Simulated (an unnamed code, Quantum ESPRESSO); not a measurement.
# Ir(100) under a row of overlayers, part 8 of 9

Which overlayers raise and which lower the work function of Ir(100), and does electronegativity predict it?

Quantum ESPRESSO 7.5; plane-wave DFT, PBE, GBRV ultrasoft pseudopotentials; geometry by the unnamed code with PAW datasets.

So far. Step 10 (Projected density of states, S overlayer): The atomic orbitals miss 0.2 % of the occupied states; for empty states the projections can miss much more. Step 11 (Geometry from the unnamed code, Se overlayer): The relaxation lowers the energy by 17 meV an atom. Held were the atoms numbered 1, 2 and 3; the forces quoted are those on the free ones.

## Step 12: Ground state, Se overlayer

Level of this step: plane-wave DFT, PBE, GBRV ultrasoft pseudopotentials (Quantum ESPRESSO 7.5).

Input file Se.esm.in:

```
&control
  prefix = 'Se.esm'
  outdir = './out'
  pseudo_dir = './pseudo'
  calculation = 'scf'
  tprnfor = .true.
/
&system
  ibrav = 0
  nat = 6
  ntyp = 2
  ecutwfc = 40
  ecutrho = 200
  occupations = 'smearing'
  smearing = 'mv'
  degauss = 0.02
  assume_isolated = 'esm'
  esm_bc = 'bc1'
/
&electrons
  conv_thr = 1e-07
  mixing_beta = 0.4
  electron_maxstep = 120
  mixing_mode = 'local-TF'
/
ATOMIC_SPECIES
  Ir  192.2170  ir_pbe_v1.2.uspp.F.UPF
  Se  78.9710  se_pbe_v1.uspp.F.UPF
CELL_PARAMETERS angstrom
  2.71529003980000 0.00000000000000 0.00000000000000
  0.00000000000000 2.71529003980000 0.00000000000000
  0.00000000000000 0.00000000000000 26.68000000000000
ATOMIC_POSITIONS crystal
  Ir  0.000000000000 0.000000000000 -0.182067906438
  Ir  0.500000000000 0.500000000000 -0.110103888438
  Ir  0.000000000000 0.000000000000 -0.038139870438
  Ir  0.500000000000 0.500000000000 0.035864631577
  Ir  0.000000000000 -0.000000000000 0.107397761009
  Se  0.500000000000 0.500000000000 0.182067906438
K_POINTS automatic
  10 10 1 0 0 0
```

Launch:

```
> OMP_NUM_THREADS=1 mpirun -n 4 pw.x -nk 4 -in Se.esm.in > Se.esm.out
```

What it wrote:

```text
[banner, memory and clock lines left out]
Program PWSCF v.7.5 starts

          URL

     Message from routine setup:
     using ibrav=0 with symmetry is DISCOURAGED, use correct ibrav instead

     G-vector sticks info

     bravais-lattice index     =            0
     lattice parameter (alat)  =       5.1312  a.u.
     unit-cell volume          =    1327.4399 (a.u.)^3
     number of atoms/cell      =            6
     number of atomic types    =            2
     number of electrons       =        81.00
     number of Kohn-Sham states=           49
     kinetic-energy cutoff     =      40.0000  Ry
     charge density cutoff     =     200.0000  Ry
     scf convergence threshold =      1.0E-07
     mixing beta               =       0.4000
     number of iterations used =            8  local-TF  mixing
     Exchange-correlation= SLA  PW   PBE  PBE
                           (   1   4   3   4   0   0   0)

     Effective Screening Medium Method
     Boundary Conditions: Vacuum-Slab-Vacuum
     total charge in unit cell        =   0.0000
     grid points for fit at edges     =        4

     celldm(1)=   5.131155  celldm(2)=   0.000000  celldm(3)=   0.000000
     celldm(4)=   0.000000  celldm(5)=   0.000000  celldm(6)=   0.000000

     crystal axes: (cart. coord. in units of alat)
               a(1) = (   1.000000   0.000000   0.000000 )
               a(2) = (   0.000000   1.000000   0.000000 )
               a(3) = (   0.000000   0.000000   9.825838 )

     reciprocal axes: (cart. coord. in units 2 pi/alat)
               b(1) = (  1.000000  0.000000  0.000000 )
               b(2) = (  0.000000  1.000000  0.000000 )
               b(3) = (  0.000000  0.000000  0.101772 )

     PseudoPot. # 1 for Ir read from file:
     ./pseudo/ir_pbe_v1.2.uspp.F.UPF
     Pseudo is Ultrasoft + core correction, Zval = 15.0
     Generated by new atomic code, or converted to UPF format
     Using radial grid of  983 points,  7 beta functions with:
                l(1) =   0
                l(2) =   0
                l(3) =   1
                l(4) =   1
                l(5) =   1
                l(6) =   2
                l(7) =   2
     Q(r) pseudized with  8 coefficients,  rinner =    1.400   1.400   1.400
                                                       1.400   1.400

     PseudoPot. # 2 for Se read from file:
     ./pseudo/se_pbe_v1.uspp.F.UPF
     Pseudo is Ultrasoft + core correction, Zval =  6.0
     Generated by new atomic code, or converted to UPF format
     Using radial grid of  877 points,  6 beta functions with:
                l(1) =   0
                l(2) =   0
                l(3) =   1
                l(4) =   1
                l(5) =   2
                l(6) =   2
     Q(r) pseudized with  8 coefficients,  rinner =    1.300   1.300   1.300
                                                       1.300   1.300

     atomic species   valence    mass     pseudopotential
     Ir               15.00   192.21700     Ir( 1.00)
     Se                6.00    78.97100     Se( 1.00)

      8 Sym. Ops. (no inversion) found

   Cartesian axes

     site n.     atom                  positions (alat units)
         1        Ir     tau(   1) = (   0.0000000   0.0000000  -1.7889698  )
         2        Ir     tau(   2) = (   0.5000000   0.5000000  -1.0818630  )
         3        Ir     tau(   3) = (   0.0000000   0.0000000  -0.3747562  )
         4        Ir     tau(   4) = (   0.5000000   0.5000000   0.3524001  )
         5        Ir     tau(   5) = (   0.0000000   0.0000000   1.0552730  )
         6        Se     tau(   6) = (   0.5000000   0.5000000   1.7889698  )

     number of k points=    21  Marzari-Vanderbilt smearing, width (Ry)=  0.0200
                       cart. coord. in units 2pi/alat
        k(    1) = (   0.0000000   0.0000000   0.0000000), wk =   0.0200000
        k(    2) = (   0.0000000   0.1000000   0.0000000), wk =   0.0800000
        k(    3) = (   0.0000000   0.2000000   0.0000000), wk =   0.0800000
        k(    4) = (   0.0000000   0.3000000   0.0000000), wk =   0.0800000
        k(    5) = (   0.0000000   0.4000000   0.0000000), wk =   0.0800000
        k(    6) = (   0.0000000  -0.5000000   0.0000000), wk =   0.0400000
        k(    7) = (   0.1000000   0.1000000   0.0000000), wk =   0.0800000
        k(    8) = (   0.1000000   0.2000000   0.0000000), wk =   0.1600000
        k(    9) = (   0.1000000   0.3000000   0.0000000), wk =   0.1600000
        k(   10) = (   0.1000000   0.4000000   0.0000000), wk =   0.1600000
        k(   11) = (   0.1000000  -0.5000000   0.0000000), wk =   0.0800000
        k(   12) = (   0.2000000   0.2000000   0.0000000), wk =   0.0800000
        k(   13) = (   0.2000000   0.3000000   0.0000000), wk =   0.1600000
        k(   14) = (   0.2000000   0.4000000   0.0000000), wk =   0.1600000
        k(   15) = (   0.2000000  -0.5000000   0.0000000), wk =   0.0800000
        k(   16) = (   0.3000000   0.3000000   0.0000000), wk =   0.0800000
        k(   17) = (   0.3000000   0.4000000   0.0000000), wk =   0.1600000
        k(   18) = (   0.3000000  -0.5000000   0.0000000), wk =   0.0800000
        k(   19) = (   0.4000000   0.4000000   0.0000000), wk =   0.0800000
        k(   20) = (   0.4000000  -0.5000000   0.0000000), wk =   0.0800000
        k(   21) = (  -0.5000000  -0.5000000   0.0000000), wk =   0.0200000

     Dense  grid:    63583 G-vectors     FFT dimensions: (  24,  24, 240)

     Smooth grid:    45511 G-vectors     FFT dimensions: (  24,  24, 216)

     Initial potential from superposition of free atoms

     starting charge      78.4998, renormalised to      81.0000

     negative rho (up, down):  1.838E+00 0.000E+00
     Starting wfcs are   64 randomized atomic wfcs

     Self-consistent Calculation

     iteration #  1     ecut=    40.00 Ry     beta= 0.40
     Davidson diagonalization with overlap
     c_bands:  2 eigenvalues not converged
     c_bands:  4 eigenvalues not converged
     c_bands:  2 eigenvalues not converged
     ethr =  1.00E-02,  avg # of iterations = 16.8

     negative rho (up, down):  1.841E+00 0.000E+00

     total energy              =    -926.10834675 Ry
     estimated scf accuracy    <     619.10333117 Ry

     iteration #  2     ecut=    40.00 Ry     beta= 0.40
     Davidson diagonalization with overlap
     c_bands:  5 eigenvalues not converged
     c_bands:  2 eigenvalues not converged
     ethr =  1.00E-02,  avg # of iterations = 24.6

     negative rho (up, down):  1.709E+00 0.000E+00

     total energy              =    -933.04175016 Ry
[...]
-54.7991 -54.7728 -54.6825 -54.5857 -54.4116 -54.3320 -54.3122 -54.2567
   -54.2327 -54.2160 -54.0814 -53.9548 -53.8518 -53.5410 -53.5270 -19.0829
   -12.6470 -12.2288 -12.0478 -11.3732 -10.9396 -10.4129  -9.8993  -9.5453
    -9.3416  -9.1870  -8.7945  -8.5366  -8.4930  -8.4448  -8.0723  -7.8838
    -7.7944  -7.4228  -7.2937  -6.6318  -6.1620  -5.6407  -5.2458  -4.7531
    -4.5046  -4.3349  -4.2158  -3.8140  -3.6159  -2.8347  -2.2118  -0.8863
    -0.0875

          k = 0.1000-0.5000 0.0000 (  5684 PWs)   bands (ev):

   -54.8339 -54.7989 -54.7247 -54.5877 -54.4078 -54.3231 -54.3214 -54.2577
   -54.2403 -54.2336 -54.0841 -53.9531 -53.8840 -53.5394 -53.5246 -18.6718
   -13.1621 -12.1698 -12.0768 -11.3940 -10.9590 -10.0071  -9.9914  -9.4103
    -9.3764  -9.0753  -8.9743  -8.8668  -8.5959  -8.3526  -8.1652  -7.8315
    -7.5247  -7.3573  -7.2912  -6.5784  -5.6429  -5.6285  -5.0682  -4.6105
    -4.4013  -4.0564  -3.9052  -2.6515  -2.3032  -2.2273  -1.9501  -1.8228
    -0.7873

          k = 0.2000 0.2000 0.0000 (  5655 PWs)   bands (ev):

   -54.6914 -54.6289 -54.5224 -54.5166 -54.4318 -54.4303 -54.2973 -54.2741
   -54.2268 -54.0957 -54.0607 -54.0403 -53.6428 -53.6404 -53.5443 -20.1547
   -13.2076 -12.2423 -11.2030 -10.9321 -10.3090 -10.2750 -10.0505  -9.8727
    -9.6488  -9.6302  -9.3098  -9.1657  -8.6744  -8.1225  -7.7288  -7.5664
    -7.3046  -7.2902  -7.1253  -6.7515  -6.7258  -6.6732  -6.4092  -5.7650
    -5.7592  -5.2792  -4.8845  -4.5298  -4.1648  -3.6751  -2.9500  -1.4566
     0.0960

          k = 0.2000 0.3000 0.0000 (  5667 PWs)   bands (ev):

   -54.6859 -54.6799 -54.5953 -54.5673 -54.4862 -54.4325 -54.3306 -54.2992
   -54.2522 -54.1691 -54.0842 -54.0463 -53.7576 -53.6335 -53.5390 -19.4124
   -12.3491 -11.6715 -11.0005 -10.7194 -10.4594 -10.3269 -10.1587  -9.7505
    -9.7218  -9.5170  -9.2480  -9.1750  -8.7658  -8.3901  -8.1502  -7.7370
    -7.2851  -7.1992  -7.0227  -6.7260  -6.5714  -6.2155  -5.9419  -5.8584
    -5.3913  -4.9922  -4.7277  -4.4550  -3.8858  -3.5890  -2.3238  -0.8137
     0.9292

          k = 0.2000 0.4000 0.0000 (  5683 PWs)   bands (ev):

   -54.7680 -54.7378 -54.6793 -54.5753 -54.4725 -54.4154 -54.3396 -54.3141
   -54.2876 -54.2342 -54.0886 -54.0468 -53.8467 -53.6271 -53.5354 -18.5999
   -12.0921 -11.7037 -11.4847 -11.0964 -10.8541 -10.4722 -10.2464  -9.9726
    -9.6763  -9.5345  -8.9795  -8.7168  -8.5804  -8.3014  -8.2184  -7.9562
    -7.2910  -7.2283  -7.0061  -6.5640  -5.9924  -5.4008  -5.3665  -4.8818
    -4.4522  -4.2968  -4.2200  -3.9652  -3.6233  -2.8301  -1.6079  -0.2555
     0.6784

          k = 0.2000-0.5000 0.0000 (  5682 PWs)   bands (ev):

   -54.8031 -54.7652 -54.7187 -54.5792 -54.4538 -54.4028 -54.3385 -54.3153
   -54.3143 -54.2567 -54.0906 -54.0466 -53.8793 -53.6246 -53.5342 -18.1889
   -12.6621 -11.6098 -11.5825 -11.1617 -11.0065 -10.4753 -10.3886  -9.9189
    -9.7072  -9.5513  -8.9639  -8.7127  -8.3633  -8.2740  -8.0877  -7.9566
    -7.3125  -7.2071  -6.9672  -6.4460  -5.6472  -5.2580  -5.1084  -4.8071
    -4.2130  -3.9520  -3.8651  -3.6857  -1.6195  -1.5664  -0.9792  -0.9347
    -0.2569

          k = 0.3000 0.3000 0.0000 (  5683 PWs)   bands (ev):

   -54.6613 -54.6536 -54.6499 -54.5931 -54.5511 -54.5050 -54.3763 -54.3460
   -54.2762 -54.1730 -54.1703 -54.0731 -53.7511 -53.7505 -53.5342 -18.6723
   -11.8569 -11.0553 -10.9001 -10.8423 -10.7381 -10.4238 -10.3444 -10.1394
    -9.9335  -9.6129  -9.2122  -8.9707  -8.8669  -8.6048  -8.3558  -7.3299
    -6.7726  -6.5196  -6.4049  -6.3298  -6.1148  -6.1112  -5.8777  -5.7498
    -5.5146  -4.9429  -4.6935  -4.2133  -3.7824  -2.9667  -1.7262  -0.3953
     1.2546

          k = 0.3000 0.4000 0.0000 (  5687 PWs)   bands (ev):

   -54.7405 -54.7117 -54.6814 -54.6053 -54.5387 -54.4885 -54.4073 -54.3624
   -54.3139 -54.2463 -54.1724 -54.0804 -53.8419 -53.7456 -53.5308 -17.8593
   -11.7524 -11.5476 -11.2673 -11.1913 -11.0924 -10.6999 -10.6678 -10.4190
   -10.1862  -9.7847  -9.4126  -8.7881  -8.5209  -7.9694  -7.8262  -6.9768
    -6.7099  -6.4317  -6.1750  -5.9482  -5.9285  -5.3542  -5.1779  -4.9204
    -4.4602  -4.3343  -4.0051  -3.9084  -3.3478  -2.1553  -0.8278   0.2128
     1.1796

          k = 0.3000-0.5000 0.0000 (  5708 PWs)   bands (ev):

   -54.7757 -54.7408 -54.7128 -54.6070 -54.5105 -54.4750 -54.4195 -54.3547
   -54.3471 -54.2718 -54.1724 -54.0832 -53.8756 -53.7437 -53.5295 -17.4463
   -12.1288 -11.6198 -11.4950 -11.3266 -11.3038 -10.8233 -10.7407 -10.5227
   -10.4327  -9.7958  -9.5167  -8.4698  -8.1949  -7.5836  -7.5737  -6.8939
    -6.8168  -6.5318  -6.1337  -6.0193  -5.5283  -5.5025  -4.8039  -4.5185
    -4.0796  -4.0216  -3.7117  -3.6209  -1.2905  -1.2791  -0.2128  -0.0667
     0.3209

          k = 0.4000 0.4000 0.0000 (  5692 PWs)   bands (ev):

   -54.7587 -54.7530 -54.6766 -54.6478 -54.5614 -54.4762 -54.4586 -54.3857
   -54.3454 -54.2574 -54.2534 -54.0850 -53.8393 -53.8381 -53.5271 -17.0408
   -11.9594 -11.9001 -11.5947 -11.4503 -11.2021 -11.0748 -11.0426 -10.6432
   -10.0669 -10.0251  -9.9347  -9.1046  -8.6340  -7.5995  -7.0401  -6.3952
    -6.1531  -5.6448  -5.4263  -5.0513  -5.0180  -4.9439  -4.4492  -4.2319
    -4.2187  -4.1156  -3.8920  -3.4736  -3.1209  -1.3613  -0.4087   0.5666
     0.5975

          k = 0.4000-0.5000 0.0000 (  5712 PWs)   bands (ev):

   -54.7854 -54.7731 -54.6945 -54.6553 -54.5355 -54.4751 -54.4699 -54.3893
   -54.3688 -54.2848 -54.2586 -54.0866 -53.8734 -53.8376 -53.5258 -16.6220
   -12.1215 -12.0302 -11.7628 -11.5867 -11.4799 -11.2619 -11.1067 -10.7747
   -10.4336 -10.1886  -9.8084  -8.7852  -8.6509  -7.0546  -6.9860  -6.5444
    -6.0002  -5.5131  -5.2310  -5.0174  -4.7248  -4.5383  -4.1520  -4.0370
    -3.9084  -3.6335  -3.6303  -3.2162  -1.4147  -1.3272  -0.6476   0.4330
     0.4616

          k =-0.5000-0.5000 0.0000 (  5720 PWs)   bands (ev):

   -54.7986 -54.7986 -54.6845 -54.6845 -54.4952 -54.4899 -54.4899 -54.4053
   -54.3783 -54.2903 -54.2903 -54.0875 -53.8727 -53.8727 -53.5243 -16.1982
   -12.2483 -12.1391 -11.8738 -11.8738 -11.4893 -11.2999 -11.2999 -11.1563
   -10.3599 -10.1986 -10.1986  -8.6272  -8.6272  -6.7891  -6.6427  -6.6427
    -6.0508  -5.5437  -4.7888  -4.5145  -4.5145  -4.3317  -3.8599  -3.3585
    -3.2766  -3.2758  -3.0505  -2.5411  -1.7717  -1.7717  -0.9633   0.6936
     0.6936

     the Fermi energy is    -4.8206 ev

!    total energy              =    -952.32476068 Ry
     estimated scf accuracy    <       0.00000004 Ry
     smearing contrib. (-TS)   =       0.00088797 Ry
     internal energy E=F+TS    =    -952.32564865 Ry

     The total energy is F=E-TS. E is the sum of the following terms:
     one-electron contribution =   20926.75697214 Ry
     hartree contribution      =  -10473.11094516 Ry
     xc contribution           =    -281.69421450 Ry
     ewald contribution        =  -11124.27746113 Ry

     convergence has been achieved in  50 iterations

     negative rho (up, down):  1.573E+00 0.000E+00

     Forces acting on atoms (cartesian axes, Ry/au):

     atom    1 type  1   force =     0.00000000    0.00000000    0.02486713
     atom    2 type  1   force =     0.00000000    0.00000000   -0.03819096
     atom    3 type  1   force =     0.00000000    0.00000000    0.01357950
     atom    4 type  1   force =     0.00000000    0.00000000    0.00072974
     atom    5 type  1   force =     0.00000000    0.00000000    0.00063569
     atom    6 type  2   force =     0.00000000    0.00000000   -0.00145561

     Total force =     0.047586     Total SCF correction =     0.001477

     XML data file, charge density, pseudopotentials, collected wavefunctions

Note: The following floating-point exceptions are signalling: IEEE_DIVIDE_BY_ZERO IEEE_UNDERFLOW_FLAG IEEE_DENORMAL
Note: The following floating-point exceptions are signalling: IEEE_DIVIDE_BY_ZERO IEEE_UNDERFLOW_FLAG IEEE_DENORMAL
Note: The following floating-point exceptions are signalling: IEEE_DIVIDE_BY_ZERO IEEE_UNDERFLOW_FLAG IEEE_DENORMAL
Note: The following floating-point exceptions are signalling: IEEE_DIVIDE_BY_ZERO IEEE_UNDERFLOW_FLAG IEEE_DENORMAL
```

Numbers from this step:

- free energy: -12957.0384 eV
- Fermi energy: -4.821 eV
- vacuum line at the lower end of the cell, over the Fermi level: 5.585 eV
- vacuum line at the upper end of the cell, over the Fermi level: 4.057 eV

Electrostatic potential energy of an electron; zero at the Fermi level. Potential energy, planar mean against z:

| z (Å) | potential energy, planar mean (eV) |
| --- | --- |
| -13.0 | 5.58 |
| -12.5 | 5.58 |
| -12.0 | 5.58 |
| -11.5 | 5.58 |
| -11.0 | 5.58 |
| -10.5 | 5.58 |
| -10.0 | 5.58 |
| -9.5 | 5.58 |
| -9.0 | 5.58 |
| -8.5 | 5.58 |
| -8.0 | 5.57 |
| -7.5 | 5.53 |
| -7.0 | 5.37 |
| -6.5 | 4.74 |
| -6.0 | 2.38 |
| -5.5 | -7.59 |
| -5.0 | -21.6 |
| -4.5 | -17.6 |
| -4.0 | -4.38 |
| -3.5 | -12.0 |
| -3.0 | -22.8 |
| -2.5 | -15.9 |
| -2.0 | -4.26 |
| -1.5 | -14.7 |
| -1.0 | -23.0 |
| -0.5 | -13.3 |
| 0.0 | -3.65 |
| 0.5 | -15.3 |
| 1.0 | -23.0 |
| 1.5 | -12.9 |
| 2.0 | -4.75 |
| 2.5 | -17.8 |
| 3.0 | -22.3 |
| 3.5 | -9.71 |
| 4.0 | -3.79 |
| 4.5 | -16.3 |
| 5.0 | -21.6 |
| 5.5 | -6.13 |
| 6.0 | 1.84 |
| 6.5 | 3.55 |
| 7.0 | 3.94 |
| 7.5 | 4.03 |
| 8.0 | 4.05 |
| 8.5 | 4.05 |
| 9.0 | 4.06 |
| 9.5 | 4.06 |
| 10.0 | 4.06 |
| 10.5 | 4.06 |
| 11.0 | 4.06 |
| 11.5 | 4.06 |
| 12.0 | 4.06 |
| 12.5 | 4.06 |
| 13.0 | 4.06 |

The covered face stands at 4.06 eV against 5.56 eV when clean.

Inside the slab this potential holds the local part of the pseudopotentials, which can be repulsive at the nuclei; only its value in the vacuum has a meaning of its own.

[end of part 8 of 9]

[Logs are printed without paths, hosts, clocks, repeated set-up lines and the standing remarks that a program may print on its own settings, such as how far it seeks lower states.]

[Hosts, paths, dates, database ids (printed as entryN), source tags and the programs' standing remarks are cut or masked in the printed files.]

[Maps of the electrostatic potential energy from the unnamed code leave out the sawtooth potential of an applied field or a dipole correction, so their vacuum need not be flat; planar profiles and work functions include it.]
